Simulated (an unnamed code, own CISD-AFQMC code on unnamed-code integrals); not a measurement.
C2H4Si, SMILES `C=C[SiH]` (excited triplet; C–C–Si–H torsion 0°) (charge 0, multiplicity 3). This triplet is an excited state, 1.00 eV above the relaxed singlet at the level B3LYP/cc-pVTZ // PBE0-D3(BJ)/def2-TZVP (unnamed code).

Cartesian coordinates (Å):
```xyz
7

C     -0.9644    -0.1751     0.1910
C      0.0268     0.6372    -0.2152
Si     1.7832     0.1530    -0.2965
H     -0.7816    -1.1978     0.5053
H     -1.9955     0.1630     0.2209
H     -0.2232     1.6516    -0.5175
H      2.1546    -1.2319     0.1120
```
Charge 0, spin multiplicity 3.

Frozen-core correlation energies in cc-pVDZ at a geometry from PBE0-D3(BJ)/def2-TZVP, on an HF energy of -366.90607 Ha (<S^2> = 2.18). Wave-function levels are from the unnamed code, the walk from an own CISD-AFQMC code on the unnamed code integrals (time step 0.005/Ha, trial state from CCSD amplitudes, largest double 0.10).

| level | correlation energy (mHa) |
|---|---|
| MP2 | -319.3 |
| CCSD | -367.0 |
| CCSD(T) | -379.9 |

### Question
What correlation energy does phaseless AFQMC give, and where does it lie among these levels?

### Answer
-381.7 ± 0.3 mHa (one standard error). AFQMC minus each level: MP2 -62.4 mHa, CCSD -14.7 mHa, CCSD(T) -1.7 mHa. The trial state is poor here (a large double or spin contamination), so the constraint can bias the walk beyond its error bar.
